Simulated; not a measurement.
**Worked energetics: Si(100)-2x1:Cl with one vacancy**

Periodic model of Si(100)-2x1:Cl with one vacancy, 5 layers (cell 7.7 x 15.3 Å; k mesh 2x1x1). Calculation: PBE-D3(BJ) (plane waves to 420 eV, PAW). The slab states are spin-polarised. Energies are electronic; tops by NEB or saddle search, between local minima that need not be the lowest, on an unconverged cell and mesh. The saddle order is not shown.

Elementary step: Cl moves into the neighbouring vacancy of the Cl layer (interdimer, along the row).

Total energies of the cell in eV (only differences have meaning):

```
state               energy (eV)
------------------  -----------
start                -33258.932
top of the barrier   -33257.534
end                  -33258.931
```

Problem. Work out the barrier, the reaction energy, the back barrier, the rate at 773 K and the temperature at which it reaches one per second, for an assumed prefactor of 1e13 per second.

Solution. Barrier = -33257.534 - (-33258.932) = 1.40 eV. Reaction energy = -33258.931 - (-33258.932) = 0.00 eV. Back barrier = barrier - reaction energy = 1.40 eV.
With an assumed prefactor of 1e13 per second, the rate at 773 K (kT = 0.0666 eV) is 1e13 x exp(-1.40 / 0.0666) = about 10^3.9 per second, and it reaches one per second at T = 1.40 / (8.617e-5 x ln 1e13) = about 540 K.

The cell's magnetic moment is 1.0 μB at the start and 1.0 μB at the end.
